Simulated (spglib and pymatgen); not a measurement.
## Eu(AsPt)$_{2}$: a form to analyse

An unreduced description of a crystal follows.

```yaml
crystal:
  lattice:
    - [3.59667, 4.38325, 2.90558]
    - [1.04595, 0.93405, 4.28126]
    - [10.45623, -2.63768, -1.97907]
  atoms:
    - { symbol: As, position: [0.28946, 0.55934, 0.91879] }
    - { symbol: As, position: [0.52638, 0.82242, 0.18187] }
    - { symbol: As, position: [0.15792, 0.69088, 0.55033] }
    - { symbol: As, position: [0.65792, 0.69088, 0.55033] }
    - { symbol: Eu, position: [0.90565, 0.94315, 0.30260] }
    - { symbol: Eu, position: [0.91019, 0.43861, 0.79806] }
    - { symbol: Pt, position: [0.27710, 0.07170, 0.43115] }
    - { symbol: Pt, position: [0.53874, 0.31006, 0.66951] }
    - { symbol: Pt, position: [0.65792, 0.19088, 0.05033] }
    - { symbol: Pt, position: [0.15792, 0.19088, 0.05033] }
```

Task: Reduce this cell to its standard setting and name the space group.

Result: Tetragonal, point group 4/mmm, Pearson symbol tP10; the primitive cell holds 10 atoms. Sites, in one of the equivalent choices of origin:

Space group P4/nmm, origin choice 1 (No. 129); a = b = 4.5051 Å, c = 9.9956 Å, α = β = γ = 90.00°

```csv
atom,site,symmetry,x,y,z
Eu,2c,4mm,0.0000,0.5000,0.2523
As,2b,-4m2,0.5000,0.5000,0.5000
As,2c,4mm,0.5000,0.0000,0.1315
Pt,2a,-4m2,0.0000,0.0000,0.0000
Pt,2c,4mm,0.5000,0.0000,0.3808
```

Structure: Materials Project mp-1078722, relaxed with DFT. Analysis: spglib and pymatgen, 0.01 Å.
